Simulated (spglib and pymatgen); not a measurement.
**Zn₃Pd in I4/mmm**

Space group I4/mmm (No. 139); a = 3.711 Å, b = 3.711 Å, c = 8.086 Å, α = 90.00°, β = 90.00°, γ = 90.00°

```json
[
 {"atom": "Zn", "site": "4d", "symmetry": "-4m2", "x": "0.0000", "y": "0.5000", "z": "0.2500"},
 {"atom": "Zn", "site": "2b", "symmetry": "4/mmm", "x": "0.0000", "y": "0.0000", "z": "0.5000"},
 {"atom": "Pd", "site": "2a", "symmetry": "4/mmm", "x": "0.0000", "y": "0.0000", "z": "0.0000"}
]
```

### Question
Generate every atomic position in the conventional cell.

### Answer
8 atoms, in fractional coordinates:

```
atom       x       y       z
----  ------  ------  ------
Zn    0.0000  0.5000  0.2500
Zn    0.0000  0.5000  0.7500
Zn    0.5000  0.0000  0.2500
Zn    0.5000  0.0000  0.7500
Zn    0.0000  0.0000  0.5000
Zn    0.5000  0.5000  0.0000
Pd    0.0000  0.0000  0.0000
Pd    0.5000  0.5000  0.5000
```

Structure: Materials Project mp-865357, relaxed with DFT. Worked out with spglib and pymatgen to 0.01 Å.
